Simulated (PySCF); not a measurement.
Gas-phase reaction: 2 GaH + 6 F ⇌ 2 GaF3 + H2

Computed with PySCF (xtb for GFN2) and rigid-rotor harmonic-oscillator thermochemistry at 1 bar. † marks an energy on the PBE0/def2-TZVP geometry and frequencies; other levels use their own. 6-31G* has spherical d functions here. Open shells (unrestricted): F (multiplicity 2); the rest are closed-shell singlets. GFN2 has no spin-polarisation term. Spin-orbit splitting is ignored; it lowers the true energy and changes the entropy of F. B3LYP is the form with VWN-RPA correlation. Ga: all electrons, no relativistic terms. GaH: computed as isolated molecules; such fragments, hydroxides, amides, oligomers or adducts are transient or little studied in the gas.

```csv
level,"ΔH°(298 K), kJ"
B3LYP/6-31G*,-2564
BLYP/def2-TZVP†,(withheld)
GFN2-xTB,-2551
HF/6-31G*,-1819
PBE/def2-TZVP†,-2722
PBE0/def2-QZVP†,-2612
PBE0/def2-SVP†,(withheld)
PBE0/def2-TZVP,-2594
r2SCAN/def2-TZVP†,(withheld)
LDA/def2-TZVP†,(withheld)
```

Task: What belongs in the gaps?

Result: 
- BLYP/def2-TZVP†, ΔH°(298 K), kJ: -2628
- PBE0/def2-SVP†, ΔH°(298 K), kJ: -2593
- r2SCAN/def2-TZVP†, ΔH°(298 K), kJ: -2692
- LDA/def2-TZVP†, ΔH°(298 K), kJ: -3152
